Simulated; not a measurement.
A set of cells, compared by their volume per atom.

Cell A: O (C2/m), 2 atoms in the cell; this is a cell whose start was taken from, or built on, an entry of a structure database, and that this text hasn't matched to a measured one; spin state with PBE: parallel moments, net moment 2.0 μB a cell, k-point mesh 14×14×14 on the run's own vectors.
```xyz
2
Lattice="-3.0636 -1.7924 -0.0133 3.0636 -1.7924 0.0133 0.5080 1.7924 3.7655" Properties=species:S:1:pos:R:3 pbc="T T T"
O     -0.2569     0.0000     0.5522
O      0.7649    -1.7924     3.2134
```

Cell B: O (R-3m), 2 atoms in the cell; spin state with PBE: parallel moments, net moment 2.0 μB a cell, k-point mesh 12×12×12 on the run's own vectors.
```xyz
2
Lattice="-1.7698 3.0654 0.0000 -3.5397 0.0000 0.0000 -1.7698 1.0218 3.8702" Properties=species:S:1:pos:R:3 pbc="T T T"
O     -5.3095     3.0654     0.6093
O     -1.7698     1.0218     3.2609
```

Computed with an electronic-structure code (plane waves, PAW), the program's default PAW set. Each column's cells are at rest at that level. No structure search was made; lower ones may exist. The meshes named are those of the closing points.

Values (Å³):

```tsv
cell	PBE+D3(BJ)	r2SCAN+D4 (own geometry)
A	20.66	17.77
B	21.00	18.24
```

With PBE+D3(BJ) the value of B exceeds that of A by 0.34 Å³. With r2SCAN+D4 (own geometry) the value of B exceeds that of A by 0.47 Å³.

The program is a first-principles code.
